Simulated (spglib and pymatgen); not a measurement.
The cell below is in an arbitrary setting: basis, origin, orientation and order of atoms are not standard.

```
CELL_PARAMETERS angstrom
    -10.00102     3.38786     5.99547
     -3.98107     6.28326    -0.90986
      2.23581    -8.55911    -8.29032
ATOMIC_POSITIONS crystal
  As 0.87728 0.43358 0.91886
  As 0.07128 0.53638 0.72116
  As 0.87228 0.84028 0.33406
  As 0.49068 0.53108 0.14326
  As 0.35488 0.81828 0.86436
  As 0.29168 0.42618 0.33136
  As 0.00808 0.99168 0.19096
  As 0.48568 0.12938 0.72306
  Na 0.53648 0.42518 0.66766
  Na 0.15508 0.99758 0.05466
  Na 0.82648 0.78018 0.81266
  Na 0.97528 0.98448 0.68236
  Na 0.83648 0.32478 0.39316
  Na 0.20788 0.97118 0.58106
  Na 0.52648 0.97978 0.23816
  Na 0.38768 0.77828 0.38856
  Si 0.34648 0.50418 0.86676
  Si 0.01648 0.66918 0.20176
  Sr 0.16048 0.42108 0.48046
  Sr 0.63028 0.96938 0.99836
  Sr 0.73268 0.41818 0.04956
  Sr 0.20248 0.40008 0.00146
```

Q: Find the space group, the conventional cell and the occupied Wyckoff positions.

A: Monoclinic, point group m, Pearson symbol mS44; the primitive cell holds 22 atoms. Sites, in one of the equivalent choices of origin:

Space group Cc (No. 9); a = 9.637 Å, b = 16.624 Å, c = 7.494 Å, α = γ = 90.00°, β = 90.81°

```csv
atom,site,symmetry,x,y,z
Na,4a,1,0.2886,0.2368,0.8828
Na,4a,1,0.2109,0.0725,0.1868
Na,4a,1,0.2864,0.5775,0.2127
Na,4a,1,0.0062,0.1469,0.7034
Sr,4a,1,0.2117,0.2605,0.3797
Sr,4a,1,0.4947,0.0256,0.8795
Si,4a,1,0.0050,0.6675,0.4969
As,4a,1,0.4984,0.1633,0.1720
As,4a,1,0.2094,0.4046,0.1023
As,4a,1,0.2917,0.0979,0.5888
As,4a,1,0.4970,0.6949,0.0943
```

Coordinates from mp-1221154 of the Materials Project (computed, not measured). Worked out with spglib and pymatgen to 0.01 Å.
